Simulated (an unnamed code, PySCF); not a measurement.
This triplet lies 0.13 eV above the relaxed singlet at the level frozen-core CCSD(T)/cc-pVTZ // B3LYP-D3(BJ)/def2-TZVP (unnamed code); other levels give the other order.

B3LYP has the VWN-RPA correlation part, as in Gaussian. 

**CH5AlGe, SMILES `[CH3][Ge][AlH2]` (triplet; the order of the spin states depends on the level) (charge 0, multiplicity 3)**

Computed with B3LYP-D3(BJ)/def2-TZVP in PySCF.

```yaml
highest_occupied_spin_orbital: -5.28 eV
dipole_moment: 0.241 e·Å
total_energy: -2360.5909 Ha
cost: about 2.4 core-minutes (a rough figure)
```

```xyz
8

C     -1.6927     0.2283    -0.2874
Ge    -0.0902    -0.9506    -0.4281
Al     2.1292    -0.3320     0.3607
H     -2.0703     0.4693    -1.2812
H     -1.4157     1.1511     0.2250
H     -2.4803    -0.2722     0.2759
H      2.3306     1.0887     1.0310
H      3.2893    -1.3826     0.1706
```
Charge 0, spin multiplicity 3.
